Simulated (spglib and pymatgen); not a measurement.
Simulated powder pattern, Co Kα, λ = 1.79026 Å (kinematic, ideal powder, no thermal factors, no anomalous dispersion; the 14 strongest lines at most, above 1 %, up to 2θ = 90°):

```json
[
 {"2θ (°)": "18.15", "I/Imax (%)": "92"},
 {"2θ (°)": "20.98", "I/Imax (%)": "42"},
 {"2θ (°)": "29.84", "I/Imax (%)": "19"},
 {"2θ (°)": "35.15", "I/Imax (%)": "100"},
 {"2θ (°)": "42.71", "I/Imax (%)": "87"},
 {"2θ (°)": "46.76", "I/Imax (%)": "42"},
 {"2θ (°)": "52.98", "I/Imax (%)": "43"},
 {"2θ (°)": "56.47", "I/Imax (%)": "80"},
 {"2θ (°)": "62.00", "I/Imax (%)": "77"},
 {"2θ (°)": "78.21", "I/Imax (%)": "12"},
 {"2θ (°)": "81.11", "I/Imax (%)": "18"},
 {"2θ (°)": "82.07", "I/Imax (%)": "11"},
 {"2θ (°)": "85.89", "I/Imax (%)": "21"},
 {"2θ (°)": "88.74", "I/Imax (%)": "25"}
]
```

### Question
Pick the candidate that matches the pattern.
A) Cs(MoS)3, P6₃/m (No. 176), a = b = 9.4229 Å, c = 4.4310 Å, α = β = 90.00°, γ = 120.00°
B) Zn(GaS2)2, I-4 (No. 82), a = b = 5.3090 Å, c = 10.4155 Å, α = β = γ = 90.00°
C) K(MoS)3, P6₃/m (No. 176), a = b = 8.8591 Å, c = 4.4226 Å, α = β = 90.00°, γ = 120.00°
D) Ga(MoS2)4, F-43m (No. 216), a = b = c = 9.8319 Å, α = β = γ = 90.00°

### Answer
D, Ga(MoS2)4, F-43m (No. 216), a = b = c = 9.8319 Å, α = β = γ = 90.00°

Other candidates: Zn(GaS2)2, DFT-relaxed, Materials Project mp-5350; K(MoS)3, DFT-relaxed, Materials Project mp-8116; Cs(MoS)3, DFT-relaxed, Materials Project mp-561682.

Coordinates from mp-2885 of the Materials Project (computed, not measured). By spglib and pymatgen, symprec 0.01 Å.
